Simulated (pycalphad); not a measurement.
**Effect of Al content in Cr-Al**

Computed with pycalphad from the COST 507 light-alloy database (1999), at 1 atm. These are 1990s assessments: newer ones move some temperatures and phases. Amounts are mole fractions of atoms. Diffusion is slow at the low end, where real alloys seldom reach equilibrium.

```tsv
alloy	liquidus (°C)	first solid	solidus (°C)	phases at 577 °C
Cr-2.046Al (wt.%)	[?]	BCC_A2	[?]	BCC_A2 1.00
Cr-6.387Al (wt.%)	1885	BCC_A2	1868	BCC_A2 1.00
Cr-8.691Al (wt.%)	1867	BCC_A2	1829	BCC_A2 1.00
Cr-13.58Al (wt.%)	1817	BCC_A2	1723	BCC_A2 1.00
Cr-31.08Al (wt.%)	1571	BCC_A2	1324	ALCR2 0.53, AL8CR5_L 0.47
Cr-45.85Al (wt.%)	1324	AL8CR5_H	1170	AL8CR5_L 0.94, AL9CR4_L 0.06
```

Some entries are withheld; supply them.


- Cr-2.046Al (wt.%), liquidus (°C): 1907
- Cr-2.046Al (wt.%), solidus (°C): 1907

Database names, with the compositions (at.%) that they take in these runs: ALCR2: Cr 67 Al 33; AL8CR5_H: Al 62 Cr 38; AL8CR5_L: Al 62 Cr 38; AL9CR4_L: Al 69 Cr 31. BCC_A2 is bcc.
